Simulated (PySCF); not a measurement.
Gas-phase reaction: 2 WF₅OH = WOF₄ + WF₆ + H₂O

Method: PySCF energies (xtb for GFN2) plus ideal-gas RRHO corrections (1 bar). † marks an energy on the PBE0/def2-TZVP geometry and frequencies; other levels use their own. MP2 freezes the core. All species are closed-shell singlets. W: scalar-relativistic def2 core potential, no spin-orbit coupling. WF₅OH: computed as isolated molecules; such fragments, hydroxides, amides, oligomers or adducts are transient or little studied in the gas. MP2 isn't extrapolated to the basis-set limit; its ΔH°(298 K) is -9.9 kJ in def2-SVP and -27.2 kJ in def2-TZVPP. The harmonic model lacks anharmonicity and excited electronic states, which grow with temperature; levels with a mode under 35 cm⁻¹ are left out. Soft modes under 120 cm⁻¹ make the harmonic entropy rough for WF₅OH, WOF₄. Warning, point group unlike the PBE0 one: WF₅OH (GFN2-xTB).

ΔH° and ΔS° at 298 K: BLYP/def2-TZVP† 11 kJ, 89 J/K; GFN2-xTB 301 kJ, 122 J/K; MP2/def2-SVP† -10 kJ, 89 J/K; MP2/def2-TZVPP† -27 kJ, 89 J/K; PBE/def2-SVP 55 kJ, 75 J/K.

Task: With the heat capacities included, give log10 K (1 bar) at 500, 1000, 1200, 1400, 1600 K from BLYP/def2-TZVP†, GFN2-xTB, MP2/def2-SVP†, MP2/def2-TZVPP†, PBE/def2-SVP.

Result: 
| T (K) | BLYP/def2-TZVP† | GFN2-xTB | MP2/def2-SVP† | MP2/def2-TZVPP† | PBE/def2-SVP |
|---|---|---|---|---|---|
| 500 | 3.4 | -25.2 | 5.6 | 7.4 | -2.0 |
| 1000 | 3.6 | -9.9 | 4.7 | 5.6 | 0.5 |
| 1200 | 3.5 | -7.4 | 4.5 | 5.2 | 0.9 |
| 1400 | 3.5 | -5.6 | 4.3 | 4.9 | 1.1 |
| 1600 | 3.4 | -4.3 | 4.1 | 4.7 | 1.3 |
